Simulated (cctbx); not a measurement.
# Occupancies in CeAl2Rh2C

Cell a = 4.1340 Å, b = 4.1340 Å, c = 11.1880 Å, α = 90.00°, β = 90.00°, γ = 90.00°; space group I4/mmm (no. 139); nominal formula CeAl2Rh2C.

Simulated single-crystal data (cctbx): Cu Kα, λ = 1.54184 Å, to d = 0.8 Å, 95 % of the full sphere, strongest reflection 5000 counts, noise from counting, a 3 % proportional error and a noise floor of 2 counts (s.d.); no absorption, and some extinction, which the refinements don't model.

With every site full:

```text
Rint 0.035, 79 unique reflections to 0.80 A
cycle     R1     wR2    GooF  max shift (A)
   1  0.1370  0.2895  14.920   0.00221
   2  0.0304  0.0780   4.021   0.00002
final R1 0.0304 wR2 0.0780 GooF 4.020  parameters 9  data/parameter 8.8
atom        x        y        z      Ueq    occ   su(xyz)  su(Uiso or U11)
Ce1    0.00000  0.00000  0.00000   0.0112  1.000  0.00000  0.0007
Rh2    0.00000  0.50000  0.25000   0.0018  1.000  0.00000  0.0007
Al1    0.50000  0.50000  0.15320   0.0095  1.000  0.00066  0.0020
C1     0.50000  0.50000  0.00000   0.0081  1.000  0.00000  0.0095
difference map: max 2.04 min -2.50 rms 0.42
Q1    0.0000  0.5000  0.2500    4    2.06  0.00 A from Rh2
Q2    0.0000  0.2038  0.1649   16    0.77  1.55 A from Rh2
Q3    0.1561  0.1561  0.0569   16    0.59  1.11 A from Ce1
Q4    0.0000  0.2196  0.0574   16    0.51  1.11 A from Ce1
Q5    0.1720  0.1720  0.3147   16    0.50  1.07 A from Al1
Q6    0.0000  0.1590  0.3773   16    0.44  0.74 A from Al1
```

With the occupancies of the suspect sites free, each still typed as its main element:

```text
Rint 0.035, 79 unique reflections to 0.80 A
cycle     R1     wR2    GooF  max shift (A)
   1  0.0966  0.2124  11.109   0.00327
   3  0.0109  0.0236   1.233   0.00002
final R1 0.0109 wR2 0.0236 GooF 1.232  parameters 11  data/parameter 7.2
atom        x        y        z      Ueq    occ   su(xyz)  su(Uiso or U11)
Ce1    0.00000  0.00000  0.00000   0.0077  0.932  0.00000  0.0003
Rh2    0.00000  0.50000  0.25000   0.0048  1.059  0.00000  0.0002
Al1    0.50000  0.50000  0.15289   0.0105  1.000  0.00020  0.0009
C1     0.50000  0.50000  0.00000   0.0078  1.000  0.00000  0.0029
su of occupancy Ce1: 0.012
su of occupancy Rh2: 0.014
difference map: max 0.49 min -0.75 rms 0.15
Q1    0.0000  0.2035  0.1693   16    0.49  1.52 A from Rh2
Q2    0.1450  0.1450  0.0470   16    0.36  1.00 A from Ce1
Q3    0.0000  0.3073  0.4399   16    0.32  1.44 A from C1
Q4    0.0000  0.1844  0.2992   16    0.31  0.93 A from Al1
Q5    0.1598  0.1598  0.5000    8    0.29  0.93 A from C1
Q6    0.0000  0.1900  0.0530   16    0.28  0.98 A from Ce1
```

**Question.** What is the disorder?

X-rays count electrons. Ce1 refines to 0.932(0.012), or 54.1 electrons; the site truly holds 0.6 Ce and 0.4 Rh, 52.8 electrons, which is 0.910 of Ce; Rh2 refines to 1.059(0.014), or 47.7 electrons; the site truly holds 0.8 Rh and 0.2 Ce, 47.6 electrons, which is 1.058 of Rh. A value under 1 can't tell vacancies from a lighter guest, and one over 1 needs a heavier guest; chemistry or a second radiation must settle which. Occupancy correlates with U and the scale, and the two elements' form factors differ in shape, so the match is approximate.

Freeing them takes R1 from 0.0304 to 0.0109 and GooF from 4.02 to 1.23.

This is a model crystal, built by substitution and not relaxed, with assumed displacement parameters.

Run times and hardware (cctbx, CeAl2Rh2C), all on 1 thread of Arm Neoverse V2, shared host:

| run | wall time |
| --- | --- |
| refinement (altered settings) | 0.4 s |
| refinement | 0.45 s |

[Middle refinement cycles are left out of these outputs.]

[Logs are printed without paths, hosts, clocks, repeated set-up lines and the standing remarks that a program may print on its own settings, such as how far it seeks lower states.]
